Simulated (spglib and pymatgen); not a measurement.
The cell below is in an arbitrary setting: basis, origin, orientation and order of atoms are not standard.

```yaml
crystal:
  lattice:
    - [6.03802, 0.00000, 0.00000]
    - [0.44407, -4.33813, 4.41389]
    - [2.57494, 0.00000, -4.41389]
  atoms:
    - { symbol: Cs, position: [0.30648, 0.44969, 0.19342] }
```

Determine the space group and list the independent atoms.

Monoclinic, point group 2/m, Pearson symbol mS2; the primitive cell holds 1 atom. Sites, in one of the equivalent choices of origin:

Space group C2/m (No. 12); a = 6.0380 Å, b = 8.6763 Å, c = 5.1101 Å, α = 90.00°, β = 120.26°, γ = 90.00°

```
atom  site  symmetry       x       y       z
----  ----  --------  ------  ------  ------
Cs      2c       2/m  0.5000  0.5000  0.5000
```

Coordinates from mp-1096915 of the Materials Project (computed, not measured). By spglib and pymatgen, symprec 0.01 Å.
